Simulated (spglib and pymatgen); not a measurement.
## Tb(SiOs)$_{2}$ structure problem

A powder of Tb(SiOs)2 is tetragonal.

Simulated powder pattern, Cu Kα1, λ = 1.54056 Å (kinematic, ideal powder, no thermal factors, no anomalous dispersion; the 18 strongest lines at most, above 1 %, up to 2θ = 90°):

```tsv
2θ (°)	I/Imax (%)
18.45	22
23.21	14
30.25	6.9
35.29	15
35.67	100
37.40	18
43.32	36
47.45	8.0
48.83	11
49.71	4.0
52.36	4.3
57.05	7.4
58.53	20
62.92	12
66.34	18
74.48	24
75.55	9.7
83.49	5.1
```

### Question
Assign Miller indices and find the cell.

### Answer
Centring I, a = b = 4.174 Å, c = 9.611 Å, α = β = γ = 90.00°. Lines: 18.45° (002), 23.21° (101), 30.25° (110), 35.29° (103), 35.67° (112), 37.40° (004), 43.32° (200), 47.45° (202), 48.83° (114), 49.71° (211), 52.36° (105), 57.05° (213), 58.53° (204), 62.92° (220), 66.34° (116), 74.48° (312), 75.55° (224), 83.49° (314). The structure behind the pattern has space group I4/mmm (No. 139); the lines alone need not fix it.

Coordinates from mp-5429 of the Materials Project (computed, not measured). By spglib and pymatgen, symprec 0.01 Å.
